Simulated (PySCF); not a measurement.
Gas-phase reaction: 2 VF5 + O2 → 2 VOF3 + 4 F

Energies from PySCF, thermal terms from the rigid-rotor harmonic-oscillator model, ideal gas at 1 bar. † marks an energy on the PBE0/def2-TZVP geometry and frequencies; other levels use their own. CCSD(T) freezes the core. Open shells (unrestricted): O2 (multiplicity 3), F (multiplicity 2); the rest are closed-shell singlets. Spin-orbit splitting is ignored; it lowers the true energy and changes the entropy of F. CCSD(T) isn't extrapolated to the basis-set limit. Warning, large T1 diagnostic: VF5, VOF3 (CCSD(T)/def2-SVP†).

```csv
level,"ΔH°(298 K), kJ"
BLYP/def2-TZVP†,?
CCSD(T)/def2-SVP†,609
PBE/def2-SVP,1021
PBE0/def2-QZVP†,849
PBE0/def2-TZVP,?
```

What belongs in the gaps?


- BLYP/def2-TZVP†, ΔH°(298 K), kJ: 936
- PBE0/def2-TZVP, ΔH°(298 K), kJ: 834
